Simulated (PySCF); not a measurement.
Gas-phase reaction: 2 SiHF2 + SiHF3 ⇌ 2 SiF3 + SiH3F

Computed with PySCF and rigid-rotor harmonic-oscillator thermochemistry at 1 bar. † marks an energy on the PBE0/def2-TZVP geometry and frequencies; other levels use their own. CCSD(T) freezes the core. 6-31G* has spherical d functions here. Open shells (unrestricted): SiHF2 (multiplicity 2), SiF3 (multiplicity 2); the rest are closed-shell singlets. B3LYP is the form with VWN-RPA correlation. SiHF2: computed as isolated molecules; such fragments, hydroxides, amides, oligomers or adducts are transient or little studied in the gas. CCSD(T) isn't extrapolated to the basis-set limit.

| level | ΔH°(298 K), kJ |
|---|---|
| B3LYP/def2-TZVP† | 27 |
| BLYP/def2-TZVP† | 27 |
| CCSD(T)/def2-TZVPP† | 25 |
| HF/6-31G* | 25 |
| HF/def2-TZVP† | … |
| M06-2X/def2-TZVP† | 22 |
| PBE/def2-SVP | 25 |
| PBE0/def2-QZVP† | 25 |
| r2SCAN/def2-TZVP† | … |
| LDA/def2-TZVP† | … |
| ωB97X-V/def2-TZVP† | … |

Problem. Some entries are withheld; supply them.

Solution. 
- HF/def2-TZVP†, ΔH°(298 K), kJ: 22
- r2SCAN/def2-TZVP†, ΔH°(298 K), kJ: 22
- LDA/def2-TZVP†, ΔH°(298 K), kJ: 28
- ωB97X-V/def2-TZVP†, ΔH°(298 K), kJ: 27
